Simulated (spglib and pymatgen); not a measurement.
## Dy₂GaCu₃ in Cm

Space group Cm (No. 8); a = 9.7917 Å, b = 4.2792 Å, c = 6.8872 Å, α = 90.00°, β = 131.56°, γ = 90.00°

```json
[
 {"atom": "Dy", "site": "2a", "symmetry": "m", "x": "0.0440", "y": "0.5000", "z": "0.7960"},
 {"atom": "Dy", "site": "2a", "symmetry": "m", "x": "0.4561", "y": "0.0000", "z": "0.2052"},
 {"atom": "Ga", "site": "2a", "symmetry": "m", "x": "0.1689", "y": "0.0000", "z": "0.6106"},
 {"atom": "Cu", "site": "2a", "symmetry": "m", "x": "0.3350", "y": "0.5000", "z": "0.3869"},
 {"atom": "Cu", "site": "2a", "symmetry": "m", "x": "0.3349", "y": "0.5000", "z": "0.7858"},
 {"atom": "Cu", "site": "2a", "symmetry": "m", "x": "0.1611", "y": "0.0000", "z": "0.2154"}
]
```

Problem. Expand the sites to the full conventional cell.

Solution. 12 atoms, in fractional coordinates:

```
atom       x       y       z
----  ------  ------  ------
Dy    0.0440  0.5000  0.7960
Dy    0.5440  0.0000  0.7960
Dy    0.4561  0.0000  0.2052
Dy    0.9561  0.5000  0.2052
Ga    0.1689  0.0000  0.6106
Ga    0.6689  0.5000  0.6106
Cu    0.3350  0.5000  0.3869
Cu    0.8350  0.0000  0.3869
Cu    0.3349  0.5000  0.7858
Cu    0.8349  0.0000  0.7858
Cu    0.1611  0.0000  0.2154
Cu    0.6611  0.5000  0.2154
```

Structure: Materials Project mp-1225427, relaxed with DFT. Analysis: spglib and pymatgen, 0.01 Å.
